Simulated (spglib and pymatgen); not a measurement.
This cell was written in a non-standard basis with a shifted origin.

```yaml
crystal:
  lattice:
    - [2.02966, -3.51547, 0.00000]
    - [4.05931, 0.00000, 4.07150]
    - [-6.08897, 3.51547, 0.00000]
  atoms:
    - { symbol: Gd, position: [0.92220, 0.63674, 0.97234] }
    - { symbol: Si, position: [0.42220, 0.13674, 0.80567] }
    - { symbol: Si, position: [0.42220, 0.13674, 0.13901] }
```

### Question
Determine the space group and list the independent atoms.

### Answer
Hexagonal, point group 6/mmm, Pearson symbol hP3; the primitive cell holds 3 atoms. Sites, in one of the equivalent choices of origin:

Space group P6/mmm (No. 191); a = b = 4.059 Å, c = 4.072 Å, α = β = 90.00°, γ = 120.00°

```
atom  site  symmetry       x       y       z
----  ----  --------  ------  ------  ------
Gd      1a     6/mmm  0.0000  0.0000  0.0000
Si      2d      -6m2  0.3333  0.6667  0.5000
```

Coordinates from mp-20125 of the Materials Project (computed, not measured). (spglib and pymatgen; tolerance 0.01 Å.)
